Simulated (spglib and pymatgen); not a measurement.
## Cu₃P in P6₃cm

```cif
data_Cu18P6
_chemical_formula_sum 'Cu18 P6'
_space_group_name_H-M_alt 'P63cm'
_space_group_IT_number 185
_space_group_name_Hall 'P 6c -2'
_cell_length_a 6.89607
_cell_length_b 6.89607
_cell_length_c 7.13933
_cell_angle_alpha 90.000
_cell_angle_beta 90.000
_cell_angle_gamma 120.000
loop_
_atom_site_label
_atom_site_type_symbol
_atom_site_symmetry_multiplicity
_atom_site_Wyckoff_symbol
_atom_site_fract_x
_atom_site_fract_y
_atom_site_fract_z
_atom_site_occupancy
Cu1 Cu 6 c 0.61633 0.61633 0.42811 1
Cu2 Cu 4 b 0.33333 0.66667 0.18753 1
Cu3 Cu 2 a 0.00000 0.00000 0.32765 1
Cu4 Cu 6 c 0.27316 0.27316 0.57767 1
P1 P 6 c 0.33100 0.33100 0.25139 1
```

Do the factor-group analysis of the Γ-point phonons.

Point group 6mm, 24 atoms in the primitive cell, 72 modes. Γ = 8A1 + 4A2 + 4B1 + 8B2 + 12E1 + 12E2. Acoustic: A1 + E1. IR active: 7A1 + 11E1. Raman active: 7A1 + 11E1 + 12E2. Silent: 4A2 + 4B1 + 8B2. (Labels as in phonopy's character tables, standard setting.)…

Coordinates from mp-7463 of the Materials Project (computed, not measured). By spglib and pymatgen, symprec 0.01 Å.
